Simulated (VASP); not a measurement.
# VSe2: structure and properties in VASP, part 5 of 14

Aim: relax VSe2, then compute properties on the relaxed cell. The start is a computed cell from the Materials Project.

VASP 6.6.1, plane waves and PAW; the level of theory is named at each step.

So far, largest spin moment in the PAW sphere (μB): step 2 (magnetic order: ferromagnetic) 1.42; step 3 (magnetic order: antiferromagnetic, q = (0, 0, 1/2)) 1.42; step 4 (magnetic order: antiferromagnetic, q = (1/2, 1/2, 1/2)) 1.42; step 5 (magnetic order: antiferromagnetic, q = (1/2, 1/2, 0)) 1.43.

### Step 7. Full relaxation (PBEsol + U)

This step: PBEsol, DFT+U (V d 5 eV), spin-polarised from an antiferromagnetic start; plane waves and PAW (V_sv, Se) (VASP 6.6.1).

The start need not lie at this functional's minimum. ISIF = 3 frees volume, shape and positions, and EDIFFG sets the threshold on forces and stress at which the search stops.

Contents of INCAR:

```
SYSTEM = VSe2
PREC = Accurate
ENCUT = 400
EDIFF = 1E-06
NELM = 100
ISMEAR = 0
SIGMA = 0.05
LREAL = .FALSE.
ALGO = Normal
GGA = PS
NBANDS = 34
ISPIN = 2
MAGMOM = 1.42 -1.42 0.06 -0.06 -0.06 0.06
LDAU = .TRUE.
LDAUTYPE = 2
LDAUL = 2 -1
LDAUU = 5 0
LDAUJ = 0 0
LDAUPRINT = 1
LASPH = .TRUE.
LMAXMIX = 4
LORBIT = 11
LWAVE = .FALSE.
LCHARG = .FALSE.
KPAR = 8
IBRION = 2
NSW = 60
ISIF = 3
EDIFFG = -0.01
```

Contents of POSCAR:

```
VSe2
1.0
    6.8526184432      0.0000000000      0.0000000000
    1.7131546108      2.9672708271      0.0000000000
    3.4263092216      0.0000000000      6.3497077700
V Se
2 4
Direct
    0.0000000000      0.0000000000      0.0000000000
    0.5000000000      0.0000000000      0.0000000000
    0.7873021400      0.3333333300      0.7587290600
    0.2873021400      0.3333333300      0.7587290600
    0.7126978600      0.6666666700      0.2412709400
    0.2126978600      0.6666666700      0.2412709400
```

Contents of KPOINTS:

```
Automatic mesh
0
Gamma
9 9 9
0 0 0
```

Potentials, in the order of the species: V_sv and Se (PBE family, release 64).

Run with:

```console
$ mpirun -np 8 vasp_std
```

The program printed:

```text
[... set-up lines as in an earlier step ...]
 entering main loop
       N       E                     dE             d eps       ncg     rms          rms(c)
DAV:   1     0.429507184669E+03    0.42951E+03   -0.21967E+04 32264   0.115E+03
DAV:   2    -0.757583609782E+00   -0.43026E+03   -0.41154E+03 31746   0.348E+02
DAV:   3    -0.358747304105E+02   -0.35117E+02   -0.34065E+02 35166   0.902E+01
DAV:   4    -0.367670982939E+02   -0.89237E+00   -0.88839E+00 33926   0.134E+01
DAV:   5    -0.367772665928E+02   -0.10168E-01   -0.10163E-01 33052   0.162E+00    0.289E+01
DAV:   6    -0.399261546747E+02   -0.31489E+01   -0.64598E+01 33592   0.640E+01    0.376E+01
DAV:   7    -0.301491348767E+02    0.97770E+01   -0.75315E+01 32850   0.687E+01    0.123E+01
DAV:   8    -0.293482973226E+02    0.80084E+00   -0.77967E+00 29514   0.139E+01    0.552E+00
DAV:   9    -0.296217439018E+02   -0.27345E+00   -0.26392E+00 29984   0.626E+00    0.329E+00
DAV:  10    -0.298462040937E+02   -0.22446E+00   -0.41673E-01 30752   0.368E+00    0.222E+00
DAV:  11    -0.299795359686E+02   -0.13333E+00   -0.12454E-01 30230   0.267E+00    0.984E-01
DAV:  12    -0.300181628303E+02   -0.38627E-01   -0.32031E-02 31180   0.113E+00    0.650E-01
DAV:  13    -0.300353462161E+02   -0.17183E-01   -0.15127E-02 29586   0.913E-01    0.388E-01
DAV:  14    -0.300423758250E+02   -0.70296E-02   -0.14072E-02 28914   0.687E-01    0.286E-01
DAV:  15    -0.300438727070E+02   -0.14969E-02   -0.19124E-03 31382   0.344E-01    0.128E-01
DAV:  16    -0.300450886076E+02   -0.12159E-02   -0.26987E-03 31898   0.359E-01    0.128E-01
DAV:  17    -0.300456889554E+02   -0.60035E-03   -0.65903E-04 29034   0.196E-01    0.102E-01
DAV:  18    -0.300459267793E+02   -0.23782E-03   -0.23349E-04 29624   0.859E-02    0.929E-02
DAV:  19    -0.300468122969E+02   -0.88552E-03   -0.26893E-03 32084   0.328E-01    0.718E-02
DAV:  20    -0.300477644245E+02   -0.95213E-03   -0.61625E-03 29120   0.459E-01    0.644E-02
DAV:  21    -0.300482985545E+02   -0.53413E-03   -0.26343E-03 29024   0.289E-01    0.524E-02
DAV:  22    -0.300486257673E+02   -0.32721E-03   -0.19239E-03 30784   0.262E-01    0.388E-02
DAV:  23    -0.300487542123E+02   -0.12844E-03   -0.59462E-04 29008   0.135E-01    0.290E-02
DAV:  24    -0.300488206334E+02   -0.66421E-04   -0.32168E-04 29948   0.111E-01    0.190E-02
DAV:  25    -0.300488551504E+02   -0.34517E-04   -0.27536E-04 29020   0.103E-01    0.921E-03
DAV:  26    -0.300488650205E+02   -0.98701E-05   -0.64146E-05 29988   0.456E-02    0.556E-03
DAV:  27    -0.300488680216E+02   -0.30011E-05   -0.19557E-05 29412   0.280E-02    0.325E-03
DAV:  28    -0.300488687565E+02   -0.73494E-06   -0.45779E-06 23612   0.134E-02
   1 F= -.30048869E+02 E0= -.30048267E+02  d E =-.300489E+02  mag=    -0.0000
 curvature:   0.00 expect dE= 0.000E+00 dE for cont linesearch  0.000E+00
 trial: gam= 0.00000 g(F)=  0.229E-01 g(S)=  0.727E-01 ort = 0.000E+00 (trialstep = 0.100E+01)
 search vector abs. value=  0.956E-01
 bond charge predicted
       N       E                     dE             d eps       ncg     rms          rms(c)
DAV:   1    -0.311723833634E+02   -0.11235E+01   -0.18756E+01 28092   0.396E+01    0.114E+01
DAV:   2    -0.320866180285E+02   -0.91423E+00   -0.14718E+01 32072   0.395E+01    0.124E+01
DAV:   3    -0.301476067376E+02    0.19390E+01   -0.31371E+00 30856   0.172E+01    0.229E+00
DAV:   4    -0.301022139079E+02    0.45393E-01   -0.99900E-01 32584   0.575E+00    0.225E+00
DAV:   5    -0.300564720366E+02    0.45742E-01   -0.24032E-01 31584   0.416E+00    0.490E-01
DAV:   6    -0.300573418846E+02   -0.86985E-03   -0.92423E-03 29984   0.545E-01    0.279E-01
DAV:   7    -0.300573758461E+02   -0.33961E-04   -0.26942E-03 31180   0.410E-01    0.137E-01
DAV:   8    -0.300576541853E+02   -0.27834E-03   -0.65490E-04 32584   0.161E-01    0.814E-02
DAV:   9    -0.300578676997E+02   -0.21351E-03   -0.31978E-04 29140   0.112E-01    0.638E-02
DAV:  10    -0.300580546003E+02   -0.18690E-03   -0.26015E-04 29116   0.101E-01    0.552E-02
DAV:  11    -0.300581740016E+02   -0.11940E-03   -0.17911E-04 30000   0.991E-02    0.400E-02
DAV:  12    -0.300585125516E+02   -0.33855E-03   -0.24636E-03 31760   0.339E-01    0.360E-02
DAV:  13    -0.300586463467E+02   -0.13380E-03   -0.58287E-04 32268   0.142E-01    0.290E-02
DAV:  14    -0.300586966718E+02   -0.50325E-04   -0.13974E-04 29488   0.730E-02    0.227E-02
DAV:  15    -0.300587326254E+02   -0.35954E-04   -0.43193E-04 29496   0.133E-01    0.137E-02
DAV:  16    -0.300587462316E+02   -0.13606E-04   -0.21419E-04 31984   0.879E-02    0.907E-03
DAV:  17    -0.300587531485E+02   -0.69169E-05   -0.75445E-06 28548   0.180E-02    0.429E-03
DAV:  18    -0.300587536376E+02   -0.48918E-06   -0.20982E-06 15000   0.103E-02
   2 F= -.30058754E+02 E0= -.30058070E+02  d E =-.988488E-02  mag=     0.0000
[... from here on, the cycles between the ionic steps are left out ...]
   3 F= -.30074796E+02 E0= -.30074065E+02  d E =-.259271E-01  mag=    -0.0000
   4 F= -.30078019E+02 E0= -.30077372E+02  d E =-.322294E-02  mag=     0.0000
   5 F= -.30078829E+02 E0= -.30078288E+02  d E =-.403319E-02  mag=     0.0000
   6 F= -.30080950E+02 E0= -.30080488E+02  d E =-.212076E-02  mag=    -0.0000
   7 F= -.30081259E+02 E0= -.30080826E+02  d E =-.243000E-02  mag=    -0.0000
   8 F= -.30082049E+02 E0= -.30081604E+02  d E =-.790017E-03  mag=     0.0000
   9 F= -.30082813E+02 E0= -.30082338E+02  d E =-.155371E-02  mag=    -0.0000
  10 F= -.30082912E+02 E0= -.30082344E+02  d E =-.165316E-02  mag=     0.0000
  11 F= -.30083096E+02 E0= -.30082573E+02  d E =-.183703E-02  mag=    -0.0000
  12 F= -.30083397E+02 E0= -.30082866E+02  d E =-.301035E-03  mag=     0.0000
  13 F= -.30084190E+02 E0= -.30083632E+02  d E =-.109413E-02  mag=    -0.0000
  14 F= -.30085278E+02 E0= -.30084654E+02  d E =-.218227E-02  mag=     0.0000
  15 F= -.30085583E+02 E0= -.30084831E+02  d E =-.248682E-02  mag=    -0.0000
  16 F= -.30085741E+02 E0= -.30085025E+02  d E =-.264486E-02  mag=     0.0000
  17 F= -.30086284E+02 E0= -.30085570E+02  d E =-.543130E-03  mag=    -0.0000
  18 F= -.30086747E+02 E0= -.30086025E+02  d E =-.100642E-02  mag=    -0.0000
  19 F= -.30087223E+02 E0= -.30086514E+02  d E =-.475390E-03  mag=    -0.0000
  20 F= -.30087463E+02 E0= -.30086772E+02  d E =-.716139E-03  mag=     0.0000
  21 F= -.30087466E+02 E0= -.30086775E+02  d E =-.718654E-03  mag=    -0.0000
  22 F= -.30087467E+02 E0= -.30086775E+02  d E =-.719282E-03  mag=    -0.0000
 curvature:  -1.96 expect dE=-0.109E-03 dE for cont linesearch -0.115E-06
 ZBRENT: accuracy reached
 trial: gam= 0.00608 g(F)=  0.270E-04 g(S)=  0.283E-04 ort =-0.144E-04 (trialstep = 0.785E+00)
 search vector abs. value=  0.553E-04
 bond charge predicted
       N       E                     dE             d eps       ncg     rms          rms(c)
DAV:   1    -0.300875698751E+02   -0.10338E-03   -0.27404E-03 27880   0.459E-01    0.733E-02
DAV:   2    -0.300875519233E+02    0.17952E-04   -0.40014E-04 29976   0.201E-01    0.611E-02
DAV:   3    -0.300875102997E+02    0.41624E-04   -0.11450E-04 30320   0.104E-01    0.207E-02
DAV:   4    -0.300875043056E+02    0.59941E-05   -0.31549E-05 28948   0.366E-02    0.747E-03
DAV:   5    -0.300875045283E+02   -0.22269E-06   -0.26376E-06 20592   0.962E-03
  23 F= -.30087505E+02 E0= -.30086813E+02  d E =-.379369E-04  mag=     0.0000
 trial-energy change:   -0.000038  1 .order   -0.000037   -0.000043   -0.000030
 step:   2.5375(harm=  2.5375)  dis= 0.00101  next Energy=   -30.087537 (dE=-0.701E-04)
 reached required accuracy - stopping structural energy minimisation
```

Elapsed: 27 min, on 8 MPI ranks of Intel Xeon 6975P-C (Granite Rapids), shared host; peak memory 7.4 GiB.

From OUTCAR (step 7):

```text
   k-points           NKPTS =    205   k-points in BZ     NKDIM =    205   number of bands    NBANDS=     34

   NELECT =      50.0000    total number of electrons

atom =   1  type =  1  l = 2

 onsite density matrix

spin component  1

  0.3594 -0.0702  0.1937 -0.0048 -0.0762
 -0.0702  0.3699 -0.0650 -0.0353 -0.0859
  0.1937 -0.0650  0.7438  0.1125 -0.1118
 -0.0048 -0.0353  0.1125  0.4107 -0.0702
 -0.0762 -0.0859 -0.1118 -0.0702  0.2714

spin component  2

  0.1285 -0.0002 -0.0122 -0.0957 -0.0014
 -0.0002  0.2187 -0.0020  0.0172 -0.0959
 -0.0122 -0.0020  0.0455  0.0034  0.0070
 -0.0957  0.0172  0.0034  0.1987 -0.0002
 -0.0014 -0.0959  0.0070 -0.0002  0.1269

 occupancies and eigenvectors

  o =  0.0405  v =  0.0000  0.0000  0.0000  0.0000  0.0000 -0.3289  0.1105 -0.8983 -0.1913  0.1899      0.0000  0.0000  0.0000  0.0000  0.0000  0.0000  0.0000  0.0000  0.0000  0.0000
  o =  0.0634  v =  0.0000  0.0000  0.0000  0.0000  0.0000  0.6142 -0.2770 -0.4361  0.4797 -0.3546      0.0000  0.0000  0.0000  0.0000  0.0000  0.0000  0.0000  0.0000  0.0000  0.0000
  o =  0.0685  v =  0.0000  0.0000  0.0000  0.0000  0.0000  0.4287  0.4456 -0.0000  0.2572  0.7426      0.0000  0.0000  0.0000  0.0000  0.0000  0.0000  0.0000  0.0000  0.0000  0.0000
  o =  0.1481  v = -0.4235 -0.4603 -0.0000 -0.2658 -0.7336  0.0000  0.0000  0.0000  0.0000  0.0000      0.0000  0.0000  0.0000  0.0000  0.0000  0.0000  0.0000  0.0000  0.0000  0.0000
  o =  0.2597  v =  0.0000  0.0000  0.0000  0.0000  0.0000  0.5144  0.4014 -0.0536 -0.6952 -0.2970      0.0000  0.0000  0.0000  0.0000  0.0000  0.0000  0.0000  0.0000  0.0000  0.0000
  o =  0.2863  v =  0.0000  0.0000  0.0000  0.0000  0.0000 -0.2572  0.7426  0.0000  0.4287 -0.4456      0.0000  0.0000  0.0000  0.0000  0.0000  0.0000  0.0000  0.0000  0.0000  0.0000
  o =  0.2868  v =  0.7359 -0.1105 -0.4786  0.1914 -0.4249  0.0000  0.0000  0.0000  0.0000  0.0000      0.0000  0.0000  0.0000  0.0000  0.0000  0.0000  0.0000  0.0000  0.0000  0.0000
  o =  0.3989  v = -0.2802 -0.4677 -0.1426  0.8101  0.1618  0.0000  0.0000  0.0000  0.0000  0.0000      0.0000  0.0000  0.0000  0.0000  0.0000  0.0000  0.0000  0.0000  0.0000  0.0000
  o =  0.4289  v =  0.2658 -0.7336  0.0000 -0.4235  0.4603  0.0000  0.0000  0.0000  0.0000  0.0000      0.0000  0.0000  0.0000  0.0000  0.0000  0.0000  0.0000  0.0000  0.0000  0.0000
  o =  0.8926  v = -0.3604  0.1380 -0.8664 -0.2391  0.2081  0.0000  0.0000  0.0000  0.0000  0.0000      0.0000  0.0000  0.0000  0.0000  0.0000  0.0000  0.0000  0.0000  0.0000  0.0000

atom =   2  type =  1  l = 2

 onsite density matrix

spin component  1

spin component  2

 occupancies and eigenvectors

  o =  0.0405  v = -0.3289  0.1105 -0.8983 -0.1913  0.1899  0.0000  0.0000  0.0000  0.0000  0.0000      0.0000  0.0000  0.0000  0.0000  0.0000  0.0000  0.0000  0.0000  0.0000  0.0000
  o =  0.0634  v =  0.6142 -0.2770 -0.4361  0.4797 -0.3546  0.0000  0.0000  0.0000  0.0000  0.0000      0.0000  0.0000  0.0000  0.0000  0.0000  0.0000  0.0000  0.0000  0.0000  0.0000
  o =  0.0685  v =  0.4287  0.4456 -0.0000  0.2572  0.7426  0.0000  0.0000  0.0000  0.0000  0.0000      0.0000  0.0000  0.0000  0.0000  0.0000  0.0000  0.0000  0.0000  0.0000  0.0000
  o =  0.1481  v =  0.0000  0.0000  0.0000  0.0000  0.0000 -0.4235 -0.4603 -0.0000 -0.2658 -0.7336      0.0000  0.0000  0.0000  0.0000  0.0000  0.0000  0.0000  0.0000  0.0000  0.0000
  o =  0.2597  v =  0.5144  0.4014 -0.0536 -0.6952 -0.2970  0.0000  0.0000  0.0000  0.0000  0.0000      0.0000  0.0000  0.0000  0.0000  0.0000  0.0000  0.0000  0.0000  0.0000  0.0000
  o =  0.2863  v = -0.2572  0.7426  0.0000  0.4287 -0.4456  0.0000  0.0000  0.0000  0.0000  0.0000      0.0000  0.0000  0.0000  0.0000  0.0000  0.0000  0.0000  0.0000  0.0000  0.0000
  o =  0.2868  v =  0.0000  0.0000  0.0000  0.0000  0.0000  0.7359 -0.1105 -0.4786  0.1914 -0.4249      0.0000  0.0000  0.0000  0.0000  0.0000  0.0000  0.0000  0.0000  0.0000  0.0000
  o =  0.3989  v =  0.0000  0.0000  0.0000  0.0000  0.0000 -0.2802 -0.4677 -0.1426  0.8101  0.1618      0.0000  0.0000  0.0000  0.0000  0.0000  0.0000  0.0000  0.0000  0.0000  0.0000
  o =  0.4289  v =  0.0000  0.0000  0.0000  0.0000  0.0000  0.2658 -0.7336  0.0000 -0.4235  0.4603      0.0000  0.0000  0.0000  0.0000  0.0000  0.0000  0.0000  0.0000  0.0000  0.0000
  o =  0.8926  v =  0.0000  0.0000  0.0000  0.0000  0.0000 -0.3604  0.1380 -0.8664 -0.2391  0.2081      0.0000  0.0000  0.0000  0.0000  0.0000  0.0000  0.0000  0.0000  0.0000  0.0000

 E-fermi :   4.6031

 spin component 1
 k-point     1 :       0.0000    0.0000    0.0000
  band No.  band energies     occupation
    ...
     20       2.9514      1.00000
     21       3.1862      1.00000
     22       3.8357      1.00000
     23       3.9751      1.00000
     24       4.5464      0.94558
     25       5.1988      0.00000
     26       5.2582      0.00000
     27       5.4369      0.00000
     28       5.9420      0.00000
     29       6.3068      0.00000
    ...

 k-point     2 :       0.1111    0.0000    0.0000
  band No.  band energies     occupation
    ...
     20       2.8205      1.00000
     21       3.0775      1.00000
     22       3.8170      1.00000
     23       4.0074      1.00000
     24       4.4986      0.99845
     25       4.9769      0.00000
     26       5.0025      0.00000
     27       5.5762      0.00000
     28       5.9874      0.00000
     29       6.3819      0.00000
    ...

  Total        0.0130137     -0.0109977     -0.0455483     -0.0207945     -0.0017615      0.0035509
  in kB        0.1632701     -0.1379779     -0.5714503     -0.2608884     -0.0220997      0.0445502
  external PRESSURE =      -0.1820527 kB  Pullay stress =       0.0000000 kB

 POSITION                                       TOTAL-FORCE (eV/Angst)
 -----------------------------------------------------------------------------------
      0.00000      0.00000      0.00000         0.000000      0.000000      0.000000
      3.47563     -0.03507      0.01747         0.000000      0.000000      0.000000
      8.71833      0.88124      4.66834         0.006403     -0.003697      0.006245
      5.24270      0.91631      4.65087         0.006403     -0.003697      0.006245
      6.92301      1.91777      1.57780        -0.006403      0.003697     -0.006245
      3.44738      1.95284      1.56033        -0.006403      0.003697     -0.006245
 -----------------------------------------------------------------------------------
    total drift:                                0.000000     -0.000000      0.000000

  FREE ENERGIE OF THE ION-ELECTRON SYSTEM (eV)
  ---------------------------------------------------
  free  energy   TOTEN  =       -30.0875045283 eV

  energy  without entropy=      -30.0861220212  energy(sigma->0) =      -30.08681327

 reached required accuracy - stopping structural energy minimisation

 magnetization (x)
# of ion       s       p       d       tot
------------------------------------------
    1        0.014   0.012   1.431   1.457
    2       -0.014  -0.012  -1.431  -1.457
    3        0.002   0.068  -0.002   0.068
    4       -0.002  -0.068   0.002  -0.068
    5       -0.002  -0.068   0.002  -0.068
    6        0.002   0.068  -0.002   0.068
--------------------------------------------------
tot          0.000   0.000   0.000   0.000

[... 5 parts as in an earlier step ...]

[... 11 further parts left out ...]
```

The magnetic order comes from the search above, where another run lay slightly lower; longer or canted patterns were not tried. The cell is doubled for it, so bands and modes from the zone boundary of the chemical cell fold onto Γ and the labels are those of the larger cell. The bonds form layers, held to each other by dispersion, which PBEsol lacks, so the spacing between them is unreliable. The run keeps the 4 symmetry operations of its start, so it cannot find a distortion of lower symmetry.

Step by step (22 of 23):

| step | energy less that of the first step (eV) | largest force (eV/Å) | pressure (GPa) | volume (Å³) |
| --- | --- | --- | --- | --- |
| 1 | 0.0000 | 0.3445 | 1.94 | 129.11 |
| 2 | -0.0099 | 0.2272 | -1.82 | 134.03 |
| 3 | -0.0259 | 0.0192 | -0.24 | 131.82 |
| 4 | -0.0292 | 0.0530 | -0.09 | 131.50 |
| 5 | -0.0300 | 0.0831 | 0.05 | 131.23 |
| 6 | -0.0321 | 0.0446 | -0.04 | 131.10 |
| 7 | -0.0324 | 0.0263 | -0.09 | 131.03 |
| 8 | -0.0332 | 0.0374 | -0.02 | 130.78 |
| 9 | -0.0339 | 0.0568 | 0.08 | 130.39 |
| 10 | -0.0340 | 0.0982 | 0.28 | 129.62 |
| 11 | -0.0342 | 0.0800 | 0.19 | 129.96 |
| 13 | -0.0353 | 0.0631 | 0.09 | 129.79 |
| 14 | -0.0364 | 0.0393 | -0.05 | 129.55 |
| 15 | -0.0367 | 0.0181 | -0.33 | 129.04 |
| 16 | -0.0369 | 0.0141 | -0.23 | 129.22 |
| 17 | -0.0374 | 0.0241 | -0.14 | 128.88 |
| 18 | -0.0379 | 0.0457 | 0.07 | 128.15 |
| 19 | -0.0384 | 0.0275 | 0.04 | 127.95 |
| 20 | -0.0386 | 0.0121 | 0.01 | 127.68 |
| 21 | -0.0386 | 0.0120 | 0.02 | 127.66 |
| 22 | -0.0386 | 0.0118 | 0.02 | 127.67 |
| 23 | -0.0386 | 0.0097 | -0.02 | 127.70 |

| cell as run | before | after | change |
| --- | --- | --- | --- |
| a (Å) | 6.853 | 6.952 | +1.4 % |
| b (Å) | 3.426 | 3.415 | -0.3 % |
| c (Å) | 7.215 | 7.118 | -1.3 % |
| α (°) | 76.26 | 76.12 | -0.2 % |
| β (°) | 61.65 | 60.19 | -2.4 % |
| γ (°) | 60.00 | 60.58 | +1.0 % |
| volume (Å³/atom) | 21.52 | 21.28 | -1.1 % |

The atoms that moved most (Å, as changes of fractional coordinates times the final cell):

| atom | dx | dy | dz | length |
| --- | --- | --- | --- | --- |
| Se4 | 0.016 | -0.009 | -0.059 | 0.061 |
| Se3 | 0.016 | -0.009 | -0.059 | 0.061 |
| Se6 | -0.016 | 0.009 | 0.059 | 0.061 |
| Se5 | -0.016 | 0.009 | 0.059 | 0.061 |

Final coordinates:

```xyz
6
Lattice="6.9513 -0.0701 0.0349 1.7074 2.9574 0.0000 3.5070 -0.0532 6.1937" Properties=species:S:1:pos:R:3 pbc="T T T"
V     0.0000    0.0000    0.0000
V     3.4756   -0.0351    0.0175
Se    8.7183    0.8812    4.6683
Se    5.2427    0.9163    4.6509
Se    6.9230    1.9178    1.5778
Se    3.4474    1.9528    1.5603
```

This step gave:

```
irreducible k-points            : 205
free energy (TOTEN)             : -30.09 eV
energy at zero smearing         : -30.09 eV
Fermi energy                    : 4.603 eV
pressure                        : -0.01821 GPa
SCF cycles over all ionic steps : 268
```

Spin moment in the PAW sphere by atom:

| atom | spin moment in the PAW sphere (μB) |
| --- | --- |
| V1 | 1.46 |
| V2 | -1.46 |
| Se3 | 0.07 |
| Se4 | -0.07 |
| Se5 | -0.07 |
| Se6 | 0.07 |

It ends with a largest force of 0.010 eV/Å and a pressure of -0.02 GPa.

(Continued in part 6 of 14.)

[Lines on the potential files, build, host, timing and source positions are cut from VASP's logs without a mark.]

[Logs are printed without paths, hosts, clocks, repeated set-up lines and the standing remarks that a program may print on its own settings, such as how far it seeks lower states.]

[Hosts, paths, dates, database ids (printed as entryN), source tags and the programs' standing remarks are cut or masked in the printed files.]

[A measured line is paired with the nearest computed mode of its activity, which favours agreement.]

[In band tables of VASP the shares of atoms and orbitals are scaled to a sum of 1 inside the atoms' spheres.]
